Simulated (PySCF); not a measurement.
Members of the series nitrenes, diatomics and small unsaturated species; each row names its spin state. Gas-phase values, no solvent. One relaxed conformer stands for each flexible species; it need not be the lowest. Strings in code marks are SMILES.

All values below come from B3LYP-D3(BJ)/def2-TZVP in PySCF. B3LYP has the VWN-RPA correlation part, as in Gaussian. 

```
species                                                  highest occupied spin orbital (eV)  dipole moment (D)
-------------------------------------------------------  ----------------------------------  -----------------
multiplicity 3 (`[C]=[SiH2]` (near-degenerate triplet))                               -6.77               2.49
multiplicity 3 (`F[B]` (excited triplet))                                                 …               0.65
multiplicity 3 (`[O+]#[Si-]` (excited triplet))                                       -4.70               2.61
multiplicity 3 (`[SiH2]=[SiH2]` (excited triplet))                                        …               0.08
multiplicity 1 (`C=N` (lower singlet))                                                    –               2.01
multiplicity 1 (`NB` (lower singlet))                                                     –               1.97
```

Q: Complete the blanks.

A: 
- multiplicity 3 (`F[B]` (excited triplet)), highest occupied spin orbital (eV): -4.46
- multiplicity 3 (`[SiH2]=[SiH2]` (excited triplet)), highest occupied spin orbital (eV): -5.99
